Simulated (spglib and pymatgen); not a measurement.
Space group I4/mcm (No. 140); a = 8.339 Å, b = 8.339 Å, c = 13.620 Å, α = 90.00°, β = 90.00°, γ = 90.00°

| atom | site | symmetry | x | y | z |
|---|---|---|---|---|---|
| Ce | 4c | 4/m.. | 0.0000 | 0.0000 | 0.0000 |
| Ce | 16l | ..m | 0.1733 | 0.3267 | 0.1558 |
| Sn | 4a | 422 | 0.0000 | 0.0000 | 0.2500 |
| Sn | 8h | m.2m | 0.3722 | 0.1278 | 0.0000 |

Problem. List the spots of the zero-order Laue zone for the beam along [211].

Solution. one of each Friedel pair, out to 0.56 1/Å (kinematic intensities, thin crystal, no double diffraction; above 0.5 % of the strongest):

| hkl | g (1/Å) | d (Å) | I (%) |
|---|---|---|---|
| 0 2 -2 | 0.281 | 3.556 | 9.0 |
| 2 -1 -3 | 0.347 | 2.882 | 100 |
| 2 -2 -2 | 0.370 | 2.706 | 0.5 |
| 2 0 -4 | 0.379 | 2.637 | 61 |
| 2 -3 -1 | 0.439 | 2.280 | 7.4 |
| 2 1 -5 | 0.455 | 2.200 | 1.7 |
| 2 -4 0 | 0.536 | 1.865 | 20 |
| 2 2 -6 | 0.556 | 1.799 | 4.7 |
| 0 4 -4 | 0.562 | 1.778 | 3.4 |

Coordinates from mp-1105948 of the Materials Project (computed, not measured). Analysis: spglib and pymatgen, 0.01 Å.
